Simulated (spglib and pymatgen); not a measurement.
# Li2NiO2F: a form to analyse

A powder of Li2NiO2F is trigonal.

Simulated powder pattern, Co Kα, λ = 1.79026 Å (kinematic, ideal powder, no thermal factors, no anomalous dispersion; the 18 strongest lines at most, above 1 %, up to 2θ = 90°):

```json
[
 {"2θ (°)": "7.17", "I/Imax (%)": "100"},
 {"2θ (°)": "14.38", "I/Imax (%)": "27"},
 {"2θ (°)": "21.64", "I/Imax (%)": "52"},
 {"2θ (°)": "28.98", "I/Imax (%)": "6.7"},
 {"2θ (°)": "36.46", "I/Imax (%)": "4.2"},
 {"2θ (°)": "41.76", "I/Imax (%)": "6.7"},
 {"2θ (°)": "42.43", "I/Imax (%)": "29"},
 {"2θ (°)": "44.39", "I/Imax (%)": "7.2"},
 {"2θ (°)": "47.51", "I/Imax (%)": "7.7"},
 {"2θ (°)": "51.63", "I/Imax (%)": "59"},
 {"2θ (°)": "56.62", "I/Imax (%)": "9.4"},
 {"2θ (°)": "62.35", "I/Imax (%)": "3.1"},
 {"2θ (°)": "68.76", "I/Imax (%)": "8.1"},
 {"2θ (°)": "75.82", "I/Imax (%)": "17"},
 {"2θ (°)": "76.24", "I/Imax (%)": "15"},
 {"2θ (°)": "80.37", "I/Imax (%)": "7.6"},
 {"2θ (°)": "83.54", "I/Imax (%)": "1.9"},
 {"2θ (°)": "87.59", "I/Imax (%)": "1.9"}
]
```

Index the lines and give the lattice centring and cell parameters.

Centring P, a = b = 2.9000 Å, c = 14.3078 Å, α = β = 90.00°, γ = 120.00°. Lines: 7.17° (0001), 14.38° (0002), 21.64° (0003), 28.98° (0004), 36.46° (0005), 41.76° (1 0 -1 0), 42.43° (1 0 -1 1)+(0 1 -1 1), 44.39° (1 0 -1 2)+(0 1 -1 2), 47.51° (0 1 -1 3)+(1 0 -1 3), 51.63° (1 0 -1 4)+(0 1 -1 4), 56.62° (0 1 -1 5)+(1 0 -1 5), 62.35° (1 0 -1 6)+(0 1 -1 6), 68.76° (1 0 -1 7)+(0 1 -1 7), 75.82° (0 1 -1 8)+(1 0 -1 8), 76.24° (1 1 -2 0), 80.37° (1 1 -2 3), 83.54° (1 1 -2 4), 87.59° (1 1 -2 5). The structure behind the pattern has space group P-3m1 (No. 164); the lines alone need not fix it.

The structure is the DFT-relaxed one (GGA, GGA+U or r2SCAN) of Materials Project entry mp-758524. By spglib and pymatgen, symprec 0.01 Å.
